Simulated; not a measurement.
A user runs the unnamed code on a (101) slab of TaSi2 (cut from a parent of space group no. 180; 18 atoms in the cell) and asks whether the run is sound. The aim is a self-consistent single point with DFT, PBE, plane waves, PAW files.

Cell that was meant: a = 4.6742 Å, b = 7.9189 Å, c = 16.4808 Å, α = 90.00°, β = 90.00°, γ = 72.83°.

Part of the input:

Input for the unnamed code:
```yaml
    - { symbol: Si, position: [0.16257900, 0.75362300, 0.59247100] }
kpoints:
  mp_grid:
    grid: [1, 1, 1]
hamiltonian:
  xc: pbe
  pseudopotentials:
```

Log, with long lists cut:

```
WARN basis.ecutwfc = 420 eV, the default
WARN dft: RAYON_NUM_THREADS=1 ignored (pool sized by the plan → 1); use --threads N
   [... lines left out ...]
Bands: 81, of which v1, the nominal top of the filled ones, is band 63 counted from 1 (62 counted from 0)
Symmetry: 1 space group operations
Space group: P1 (ITA 1), of the structure as read, at distance tolerance 8.4e-5 Å
k-points: 1
Initial density: superposition of atomic densities (neutral atoms: chi_scale 0, normalization atom)
Initial wavefunctions: pseudopotential atomic-orbital guess
Eigensolver: davidson
Functional: x = pbe(κ = 0.804, μ = 0.2195149727645171), c = pbe(β = 0.06672455060314922)
SCF iter   1: F=—  HF=-67235.536828 eV  |F-HF|=—  |Δ(HF+E_count)|=         —  Δρ=3.96e-2  dr2=5.72e1  ethr=3.10e-3  ⟨swp⟩=12.0  Hψ=507  notcnv=0
all-band conjugate gradients solve this SCF's bands
preconditioner: auto → LDOS
SCF iter   2: F=—  HF=-67231.749867 eV  |F-HF|=—  |Δ(HF+E_count)|=    3.79e0  Δρ=3.94e-2  dr2=6.31e1  ethr=3.10e-3  ⟨swp⟩=5.0  Hψ=208  notcnv=0  defer=7
   [... lines left out ...]
SCF iter  11: F=—  HF=-67227.075718 eV  |F-HF|=—  |Δ(HF+E_count)|=   4.39e-7  Δρ=4.62e-6  dr2=3.62e-7  ethr=2.45e-9  ⟨swp⟩=2.0  Hψ=114  notcnv=0  defer=5
SCF iter  12: F=—  HF=-67227.075718 eV  |F-HF|=—  |Δ(HF+E_count)|=   5.77e-8  Δρ=2.42e-6  dr2=1.06e-7  ethr=7.94e-11  ⟨swp⟩=30.0  Hψ=553  notcnv=0
SCF iter  13: F=-67227.075718 eV  HF=-67227.075718 eV  |F-HF|=5.24e-10  |Δ(HF+E_count)|=   2.63e-9  Δρ=7.22e-7  dr2=5.73e-9  ethr=7.94e-11  ⟨swp⟩=7.0  Hψ=289  notcnv=0
SCF 1 converged in 13 iterations: F = -67227.075718 eV  dr2 = 5.73e-9
Free energy (F): -67227.075718 eV
Internal energy: -67226.633257 eV  (E = F + TS)
E sigma→0 (E₀):  -67226.854487 eV
Entropy (-TS):   -0.442461 eV (-24.581 meV/atom)
Fermi energy:    4.048021 eV
--- Forces (eV/Å), atoms counted from 1 ---
  atom   1  Ta    -0.13808680     0.30850048     0.02867069
  atom   2  Ta     0.00277202    -0.23532755    -0.43734533
  atom   3  Ta     0.93051270     0.35129995    -0.25092492
  atom   4  Ta     0.12618083    -0.44236236    -0.61997168
  atom   5  Ta     0.36150187    -0.52847682     0.86591617
  atom   6  Ta     0.32812807     0.31722010    -1.69891329
  atom   7  Si    -0.59214534    -0.51334686     1.30211065
   [... lines left out ...]
  atom  18  Si    -0.13443275     0.50231582    -0.39751678
--- Stress (GPa, compression-positive) ---
        2.763474       0.391564       0.369189
        0.391564       2.754070       0.122703
        0.369189       0.122703      -0.891002
  P = ⅓ Tr σ = 1.5422 GPa (15.422 kbar)
  The stress holds the Pulay correction. Without it, at fixed plane waves, as pw.x and ABINIT print it: P = 1.5325 GPa
```

Is this run sound? If not, what is wrong?

The run is not sound. The fault is a single k-point for a small metallic cell. One k-point cannot sample the Fermi surface of a small cell. To fix it, use a converged k-point mesh. The run converged in 13 iterations without an error; against the sound input the free energy goes down by 59.1 meV/atom and the largest force goes from 1.737 to 2.128 eV/Å.

The sound input it was made from differs as follows (other fixes are possible):
```diff
-    grid: [1, 1, 1]
+    grid: [5, 3, 1]
```

With that input, the run converged in 12 iterations: free energy E − TS (on the zero of these files) -67226.0119 eV; Fermi level (on the code's own zero) 4.23 eV; pressure averaged over the cell with its vacuum 1.99 GPa; largest force (vector length) 1.737 eV/Å (DFT, PBE, plane waves, PAW files).

On the sound input: the starting cell comes from a database of computed structures (which also holds hypothetical and non-ambient phases and stackings), without a prior relaxation at this level. The slab is cut from that crystal, and its faces are unrelaxed. Its lattice was rescaled in the plane by a random factor within 2.5 % of one. Spin-orbit coupling is off. Spin polarisation is off. The two faces of this cut differ, and no dipole correction was used. Forces in this geometry exceed 1 eV/Å.
